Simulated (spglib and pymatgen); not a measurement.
**CaTlI$_{3}$: one structure**

An unreduced description of a crystal follows.

```
CELL_PARAMETERS angstrom
     14.09830     0.51372     5.59048
     15.59243   -10.71323     2.85420
     -6.25470     0.35077    -4.85456
ATOMIC_POSITIONS crystal
  Ca 0.97548 0.19596 0.63768
  Ca 0.47548 0.69596 0.63768
  I  0.80036 0.44596 0.63768
  I  0.05680 0.75146 0.63768
  I  0.89416 0.64046 0.63768
  I  0.28316 0.25146 0.63768
  I  0.15060 0.94596 0.63768
  I  0.66780 0.14046 0.63768
  Tl 0.47012 0.44596 0.63768
  Tl 0.48084 0.94596 0.63768
```

Find the space group, the conventional cell and the occupied Wyckoff positions.

Orthorhombic, point group mmm, Pearson symbol oS20; the primitive cell holds 10 atoms. Sites, in one of the equivalent choices of origin:

Space group Cmcm (No. 63); a = 4.579 Å, b = 15.175 Å, c = 11.652 Å, α = β = γ = 90.00°

```tsv
atom	site	symmetry	x	y	z
Ca	4a	2/m..	0.0000	0.0000	0.0000
Tl	4c	m2m	0.0000	0.2554	0.2500
I	8f	m..	0.0000	0.6368	0.0555
I	4c	m2m	0.0000	0.0749	0.7500
```

The structure is the DFT-relaxed one (GGA, GGA+U or r2SCAN) of Materials Project entry mp-1206188. Analysis: spglib and pymatgen, 0.01 Å.
